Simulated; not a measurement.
A set of cells, compared by their band gap.

Cell A: GeF2 (P2₁2₁2₁), 12 atoms in the cell, k-point mesh 8×8×4 on the run's own vectors.
```yaml
crystal:
  lattice:
    - [4.78663, 0.00000, 0.00000]
    - [0.00000, 5.21053, 0.00000]
    - [0.00000, 0.00000, 8.08659]
  atoms:
    - { symbol: Ge, position: [0.26228, 0.98720, 0.62490] }
    - { symbol: Ge, position: [0.23772, 0.01280, 0.12490] }
    - { symbol: Ge, position: [0.76228, 0.51280, 0.37510] }
    - { symbol: Ge, position: [0.73772, 0.48720, 0.87510] }
    - { symbol: F, position: [0.41218, 0.76377, 0.78978] }
    - { symbol: F, position: [0.08782, 0.23623, 0.28978] }
    - { symbol: F, position: [0.91218, 0.73623, 0.21022] }
    - { symbol: F, position: [0.58782, 0.26377, 0.71022] }
    - { symbol: F, position: [0.97028, 0.11072, 0.96697] }
    - { symbol: F, position: [0.52972, 0.88928, 0.46697] }
    - { symbol: F, position: [0.47028, 0.38928, 0.03303] }
    - { symbol: F, position: [0.02972, 0.61072, 0.53303] }
```

Cell B: GeF2 (Fm-3m), 3 atoms in the cell; this is a cell whose start was taken from, or built on, an entry of a structure database, and that this text hasn't matched to a measured one, k-point mesh 12×12×12 on the run's own vectors.
```xyz
3
Lattice="0.0000 2.7663 2.7663 2.7663 0.0000 2.7663 2.7663 2.7663 0.0000" Properties=species:S:1:pos:R:3 pbc="T T T"
Ge     0.0000     0.0000     0.0000
F      4.1495     4.1495     4.1495
F      1.3832     1.3832     1.3832
```

Plane-wave PAW calculations with the program, its default PAW set, cutoff 500 eV. The structures are at rest with PBE+D3(BJ); other levels are single points on them. Neutral cells; Fermi-Dirac smearing of at most 0.05 eV in the solids, energies taken to zero width. The lattices are those relaxed with PBE+D3(BJ), so at other levels the solids can be strained. No structure search was made; lower ones may exist. The runs are scalar-relativistic, without spin-orbit coupling. A dispersion term ran beside these levels; it doesn't touch the electrons. Gaps are highest filled to lowest empty Kohn-Sham level on the run's k-point mesh, states of defects and surfaces included; edges off the mesh make the true gap smaller, and under 0.08 eV counts as none; a gap is called direct where the least direct separation is within 0.02 eV of it.

Predict the band gap (eV) of each cell with r2SCAN.


| system | r2SCAN |
|---|---|
| A | 4.50 (indirect) |
| B | 4.23 (indirect) |

With r2SCAN the value of A exceeds that of B by 0.27 eV.
